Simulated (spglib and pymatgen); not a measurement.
**TbSiPt₂ in Pnma**

Space group Pnma (No. 62); a = 7.3209 Å, b = 6.9162 Å, c = 5.5330 Å, α = β = γ = 90.00°

```
atom  site  symmetry       x       y       z
----  ----  --------  ------  ------  ------
Tb      4c       .m.  0.0264  0.7500  0.1379
Si      4c       .m.  0.1222  0.2500  0.3628
Pt      8d         1  0.3198  0.0511  0.0910
```

All Tb atoms are moved by 0.15 Å along [111], the rest is kept.

Task: Which space group has the crystal after this change?

Result: Triclinic, point group 1 (order 1, from 8), Pearson symbol aP16. Geometry alone; nothing is said of energy. Sites in one of the equivalent settings:

Space group P1 (No. 1); a = 5.5330 Å, b = 6.9162 Å, c = 7.3209 Å, α = 90.00°, β = 90.00°, γ = 90.00°

| atom | site | symmetry | x | y | z |
|---|---|---|---|---|---|
| Tb | 1a | 1 | 0.3490 | 0.7369 | 0.5134 |
| Tb | 1a | 1 | 0.6249 | 0.2369 | 0.4605 |
| Tb | 1a | 1 | 0.8490 | 0.2369 | 0.9605 |
| Tb | 1a | 1 | 0.1249 | 0.7369 | 0.0134 |
| Si | 1a | 1 | 0.6372 | 0.7500 | 0.8778 |
| Si | 1a | 1 | 0.3628 | 0.2500 | 0.1222 |
| Si | 1a | 1 | 0.1372 | 0.2500 | 0.6222 |
| Si | 1a | 1 | 0.8628 | 0.7500 | 0.3778 |
| Pt | 1a | 1 | 0.9090 | 0.9489 | 0.6802 |
| Pt | 1a | 1 | 0.0910 | 0.0511 | 0.3198 |
| Pt | 1a | 1 | 0.4090 | 0.0511 | 0.8198 |
| Pt | 1a | 1 | 0.5910 | 0.9489 | 0.1802 |
| Pt | 1a | 1 | 0.5910 | 0.5511 | 0.1802 |
| Pt | 1a | 1 | 0.4090 | 0.4489 | 0.8198 |
| Pt | 1a | 1 | 0.0910 | 0.4489 | 0.3198 |
| Pt | 1a | 1 | 0.9090 | 0.5511 | 0.6802 |

The structure is the DFT-relaxed one (GGA, GGA+U or r2SCAN) of Materials Project entry mp-1208318. Analysis: spglib and pymatgen, 0.01 Å.
